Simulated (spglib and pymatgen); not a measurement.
Space group Pm-3m (No. 221); a = 3.124 Å, b = 3.124 Å, c = 3.124 Å, α = 90.00°, β = 90.00°, γ = 90.00°

| atom | site | symmetry | x | y | z |
|---|---|---|---|---|---|
| Ti | 1b | m-3m | 0.5000 | 0.5000 | 0.5000 |
| Zn | 1a | m-3m | 0.0000 | 0.0000 | 0.0000 |

Task: Do the factor-group analysis of the Γ-point phonons.

Result: Point group m-3m, 2 atoms in the primitive cell, 6 modes. Γ = 2T1u. Acoustic: T1u. IR active: T1u. Raman active: none. Silent: none. (Labels as in phonopy's character tables, standard setting.)

Coordinates from mp-1014230 of the Materials Project (computed, not measured). Analysis: spglib and pymatgen, 0.01 Å.
